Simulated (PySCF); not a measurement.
A structure optimised at B3LYP-D3(BJ)/def2-SVP, used in a PySCF frequency run:

```xyz
10

Zr     0.0210     0.0275     0.0000
O      1.0139     0.3151     1.6427
H      1.4789     0.7033     2.3852
O      1.0139     0.3151    -1.6427
H      1.4789     0.7033    -2.3852
O     -1.5329     1.1998     0.0000
H     -2.4441     1.4963     0.0000
N     -0.5516    -1.9442     0.0000
H     -0.7247    -2.5174     0.8251
H     -0.7247    -2.5174    -0.8251
```

### Question
Write its SMILES, formula and point group.

### Answer
[NH2][Zr]([OH])([OH])[OH], H₅NO₃Zr, Cs

### Question
What are its rotational constants (standard atomic weights)?

### Answer
2.7847, 2.7316, 2.5936 GHz
